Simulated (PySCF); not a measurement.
Gas-phase reaction: 2 InH₂Cl + 3 Cl₂ = 2 InCl₂ + 4 HCl

Energies from PySCF, thermal terms from the rigid-rotor harmonic-oscillator model, ideal gas at 1 bar. † marks an energy on the PBE0/def2-TZVP geometry and frequencies; other levels use their own. CCSD(T) freezes the core. Open shells (unrestricted): InCl₂ (multiplicity 2); the rest are closed-shell singlets. B3LYP is the form with VWN-RPA correlation. In: scalar-relativistic def2 core potential, no spin-orbit coupling. InH₂Cl, InCl₂: computed as isolated molecules; such fragments, hydroxides, amides, oligomers or adducts are transient or little studied in the gas. CCSD(T) isn't extrapolated to the basis-set limit; its ΔH°(298 K) is -689.9 kJ in def2-SVP and -636.0 kJ in def2-TZVPP. The harmonic model lacks anharmonicity and excited electronic states, which grow with temperature; levels with a mode under 35 cm⁻¹ are left out. Soft modes under 120 cm⁻¹ make the harmonic entropy rough for InCl₂.

```json
[
 {"level": "B3LYP/def2-TZVP†", "ΔE electronic, kJ": "-634", "ΔH°(298 K), kJ": "-621", "ΔS°(298 K), J/K": "155", "ΔG°(1400 K), kJ": "-833"},
 {"level": "CCSD(T)/def2-SVP†", "ΔE electronic, kJ": "-703", "ΔH°(298 K), kJ": "-690", "ΔS°(298 K), J/K": "155", "ΔG°(1400 K), kJ": "-902"},
 {"level": "PBE/def2-SVP", "ΔE electronic, kJ": "-649", "ΔH°(298 K), kJ": "-634", "ΔS°(298 K), J/K": "154", "ΔG°(1400 K), kJ": "-843"},
 {"level": "PBE0/def2-TZVP", "ΔE electronic, kJ": "-627", "ΔH°(298 K), kJ": "-614", "ΔS°(298 K), J/K": "155", "ΔG°(1400 K), kJ": "-826"},
 {"level": "ωB97M-V/def2-TZVP†", "ΔE electronic, kJ": "-606", "ΔH°(298 K), kJ": "-593", "ΔS°(298 K), J/K": "155", "ΔG°(1400 K), kJ": "-805"}
]
```
ΔH° is lowest at CCSD(T)/def2-SVP† and highest at ωB97M-V/def2-TZVP†. No reference value is set beside these.
